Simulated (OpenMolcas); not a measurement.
System: Co2+ on the Ga site of GaN (host space group P63mc, cell from Materials Project; site symmetry 3m, 4 N neighbours at 2.02 Å on average after a typed radial shift of +0.07 Å), as a cluster of the dopant and its first shell in 38 model-potential ions and 765 point charges fitted to the lattice potential, without relaxation or charge compensation.

Lowest spin-free states from SA-CASSCF(7,5) on the 3d orbitals, ANO-RCC-VDZP, scalar-relativistic DKH2, RICD integrals (OpenMolcas):

```tsv
state	orbital degeneracy	energy (cm⁻¹)
4A2(1)	1	0.0
4A1	1	2750
4E(1)	2	2810
4A2(2)	1	4860
4E(2)	2	4980
2E(1)	2	19170
2A2(1)	1	19200
2E(2)	2	19300
2A1(1)	1	19480
```

What ligand-field and repulsion parameters go with these states?

B (Racah): 1134 cm⁻¹
C (Racah): 4266 cm⁻¹
mean splitting between the two sets of d orbitals: 2980 cm⁻¹
One-electron ligand-field levels: 0, 0, 2950, 2950, 3060 cm⁻¹

The parameters are least-squares fits to the active-space integrals of the highest spin's orbitals (rms remainder 368 cm⁻¹), not to the state energies.

The minimal active space holds the metal's open shell only. All energies are vertical, at one fixed geometry that need not be a minimum. The host is partly covalent, so formal ionic charges are a crude embedding. CASSCF on this space leaves out dynamic correlation.
